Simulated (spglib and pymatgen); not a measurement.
# Li$_{2}$Ca in Fd-3m

Space group Fd-3m, origin choice 1 (No. 227); a = 8.7902 Å, b = 8.7902 Å, c = 8.7902 Å, α = 90.00°, β = 90.00°, γ = 90.00°

| atom | site | symmetry | x | y | z |
|---|---|---|---|---|---|
| Li | 16c | .-3m | 0.1250 | 0.1250 | 0.1250 |
| Ca | 8b | -43m | 0.5000 | 0.5000 | 0.5000 |

Q: How many optical modes are there at Γ, of which symmetry, and which show in IR and Raman spectra?

A: Point group m-3m, 6 atoms in the primitive cell, 18 modes. Γ = T2g + A2u + Eu + 3T1u + T2u. Acoustic: T1u. IR active: 2T1u. Raman active: T2g. Silent: A2u + Eu + T2u. (Labels as in phonopy's character tables, standard setting.)

Coordinates from mp-11644 of the Materials Project (computed, not measured). Analysis: spglib and pymatgen, 0.01 Å.
